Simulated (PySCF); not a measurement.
Gas-phase reaction: 2 GeCl4 + 3 H2 ⇌ 2 GeH3Cl + 6 Cl

Energies from PySCF, thermal terms from the rigid-rotor harmonic-oscillator model, ideal gas at 1 bar. † marks an energy on the PBE0/def2-TZVP geometry and frequencies; other levels use their own. MP2 freezes the core. 6-31G* has spherical d functions here. Open shells (unrestricted): Cl (multiplicity 2, electronic degeneracy 6); the rest are closed-shell singlets. Spin-orbit splitting is ignored; it lowers the true energy and changes the entropy of Cl. B3LYP is the form with VWN-RPA correlation. Ge: all electrons, no relativistic terms. MP2 isn't extrapolated to the basis-set limit; its ΔH°(298 K) is 1519.7 kJ in def2-SVP and 1683.8 kJ in def2-TZVPP. The harmonic model lacks anharmonicity and excited electronic states, which grow with temperature; levels with a mode under 35 cm⁻¹ are left out.

ΔH° and ΔS° at 298 K: B3LYP/6-31G* 1467 kJ, 445 J/K; BLYP/def2-TZVP† 1516 kJ, 448 J/K; HF/def2-TZVP† 1110 kJ, 448 J/K; MP2/def2-TZVPP† 1684 kJ, 448 J/K; PBE/def2-TZVP† 1644 kJ, 448 J/K.

With the heat capacities included, give log10 K (1 bar) at 500, 600, 1000, 1200, 2000 K from B3LYP/6-31G*, BLYP/def2-TZVP†, HF/def2-TZVP†, MP2/def2-TZVPP†, PBE/def2-TZVP†.


| T (K) | B3LYP/6-31G* | BLYP/def2-TZVP† | HF/def2-TZVP† | MP2/def2-TZVPP† | PBE/def2-TZVP† |
|---|---|---|---|---|---|
| 500 | -130.2 | -135.2 | -92.8 | -152.7 | -148.6 |
| 600 | -104.8 | -109.0 | -73.6 | -123.6 | -120.1 |
| 1000 | -54.2 | -56.6 | -35.4 | -65.3 | -63.3 |
| 1200 | -41.5 | -43.5 | -25.8 | -50.8 | -49.0 |
| 2000 | -16.1 | -17.2 | -6.6 | -21.6 | -20.5 |
